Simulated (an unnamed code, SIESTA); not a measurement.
# One structure in several programs: MnTlCl3 (P1, 5 atoms in the cell)

Self-consistent single point.

```yaml
crystal:
  lattice:
    - [5.06927, 0.00000, 0.00000]
    - [0.00000, 5.06927, 0.00000]
    - [0.00000, 0.00000, 5.06927]
  atoms:
    - { symbol: Mn, position: [0.50016, 0.50794, 0.50706], spin: 4.0 }
    - { symbol: Tl, position: [0.99412, 0.99166, 0.99940] }
    - { symbol: Cl, position: [0.00832, 0.51239, 0.50600] }
    - { symbol: Cl, position: [0.52089, 0.98506, 0.49984] }
    - { symbol: Cl, position: [0.47650, 0.50294, 0.98770] }
```
(The spins are starting values, not results.)

Shared settings, as the unnamed code writes them: kpoints.mp_grid.grid = 7 7 7; scf.occupations.method = fermi_dirac; scf.occupations.width = 0.02 eV. Potentials and cutoffs stand in the table.

| code | model | pressure (GPa) | largest force (eV/Å) | gap on the mesh (eV) | size of the net moment (μB/atom) | cutoff |
|---|---|---|---|---|---|---|
| SIESTA | LDA PW92, numerical atomic orbitals DZP, PseudoDojo LDA standard norm-conserving potentials (rewritten from UPF to PSML) | -4.51 | 0.440 | 0.915 | 1.00 | grid 400 Ry |
| unnamed code | LDA (PW92), PAW files made with PBE | -4.21 | 0.385 | 0.875 | 1.00 | default |

Size of the force on each atom (eV/Å): Sizes of forces hide their directions.

```
code      Mn1    Tl2    Cl3    Cl4    Cl5
------  -----  -----  -----  -----  -----
SIESTA  0.249  0.038  0.233  0.440  0.357
unnamed  0.160  0.045  0.217  0.385  0.321
```

Gaps are read on the mesh.

On the unnamed code's run: spin-orbit coupling is off. With one magnetic atom in the cell only a parallel order is possible.

The spread over the programs that give each value: pressure within 0.30 GPa; largest force within 0.055 eV/Å; gap on the mesh within 0.040 eV; size of the net moment within 0.00 μB/atom.

SIESTA uses small atom-centred bases, whose incompleteness enters pressures, forces and empty levels differently from a plane-wave cutoff. The unnamed code's pressure is given at a fixed set of plane waves, as the other plane-wave codes print theirs.

On the base mesh (3 3 3) the same programs gave: the unnamed code pressure -4.20 GPa, gap on the mesh 1.371 eV; SIESTA pressure -4.50 GPa, gap on the mesh 1.403 eV.

The values differ from the base mesh's, so the mesh still matters here: the table compares the programs at equal settings.

The starting cell comes from a database of computed structures (which also holds hypothetical and non-ambient phases and stackings), without a prior relaxation at this level. Its atoms were displaced at random from the sites of space group no. 221.

Keys are those of the unnamed code.
